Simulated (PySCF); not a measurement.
Gas-phase reaction: GeH4 ⇌ GeH3 + H

Energies from PySCF (xtb for GFN2), thermal terms from the rigid-rotor harmonic-oscillator model, ideal gas at 1 bar. † marks an energy on the PBE0/def2-TZVP geometry and frequencies; other levels use their own. MP2 and CCSD(T) freeze the core. 6-31G* has spherical d functions here. Open shells (unrestricted): GeH3 (multiplicity 2), H (multiplicity 2); the rest are closed-shell singlets. GFN2 has no spin-polarisation term. B3LYP is the form with VWN-RPA correlation. Ge: all electrons, no relativistic terms. GeH3: computed as isolated molecules; such fragments, hydroxides, amides, oligomers or adducts are transient or little studied in the gas. MP2 isn't extrapolated to the basis-set limit; its ΔH°(298 K) is 332.0 kJ in def2-SVP and 345.6 kJ in def2-TZVPP. CCSD(T) isn't extrapolated to the basis-set limit; its ΔH°(298 K) is 343.3 kJ in def2-SVP and 356.1 kJ in def2-TZVPP. The harmonic model lacks anharmonicity and excited electronic states, which grow with temperature; levels with a mode under 35 cm⁻¹ are left out.

ΔH° and ΔS° at 298 K: B3LYP/6-31G* 349 kJ, 127 J/K; B3LYP/def2-TZVP† 352 kJ, 127 J/K; BLYP/def2-TZVP† 345 kJ, 127 J/K; CCSD(T)/def2-SVP† 343 kJ, 127 J/K; GFN2-xTB 407 kJ, 127 J/K; MP2/def2-SVP† 332 kJ, 127 J/K.

Question: With the heat capacities included, give log10 K (1 bar) at 600, 1000, 1200, 1600, 2000 K from B3LYP/6-31G*, B3LYP/def2-TZVP†, BLYP/def2-TZVP†, CCSD(T)/def2-SVP†, GFN2-xTB, MP2/def2-SVP†.

Answer: 
```csv
T (K),B3LYP/6-31G*,B3LYP/def2-TZVP†,BLYP/def2-TZVP†,CCSD(T)/def2-SVP†,GFN2-xTB,MP2/def2-SVP†
600,-23.6,-23.8,-23.2,-23.1,-28.7,-22.1
1000,-11.3,-11.4,-11.0,-11.0,-14.3,-10.4
1200,-8.2,-8.3,-8.0,-7.9,-10.7,-7.4
1600,-4.3,-4.4,-4.2,-4.1,-6.2,-3.8
2000,-2.0,-2.1,-1.9,-1.8,-3.4,-1.5
```
